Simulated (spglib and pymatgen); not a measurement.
Space group Pnma (No. 62); a = 10.6791 Å, b = 4.0697 Å, c = 13.6401 Å, α = β = γ = 90.00°

```tsv
atom	site	symmetry	x	y	z
Tb	4c	.m.	0.4863	0.2500	0.2583
Cu	4c	.m.	0.2418	0.7500	0.2806
Pb	4c	.m.	0.2249	0.2500	0.4959
Se	4c	.m.	0.0516	0.7500	0.3856
Se	4c	.m.	0.0833	0.2500	0.8957
Se	4c	.m.	0.2398	0.2500	0.1716
```

The cell is strained by +3 % along [110]; perpendicular directions and fractional coordinates are kept.

What space group results, and how do the sites split?

Monoclinic, point group 2/m (order 4, from 8), Pearson symbol mP24. Geometry alone; nothing is said of energy. Sites in one of the equivalent settings:

Space group P2₁/c (No. 14); a = 4.085 Å, b = 13.640 Å, c = 10.959 Å, α = γ = 90.00°, β = 91.13°

```
atom  site  symmetry       x       y       z
----  ----  --------  ------  ------  ------
Tb      4e         1  0.2500  0.7583  0.0137
Cu      4e         1  0.2500  0.2806  0.2418
Pb      4e         1  0.7500  0.4959  0.2249
Se      4e         1  0.2500  0.3856  0.0516
Se      4e         1  0.2500  0.3957  0.4167
Se      4e         1  0.7500  0.1716  0.2398
```

Structure: Materials Project mp-601286, relaxed with DFT. By spglib and pymatgen, symprec 0.01 Å.
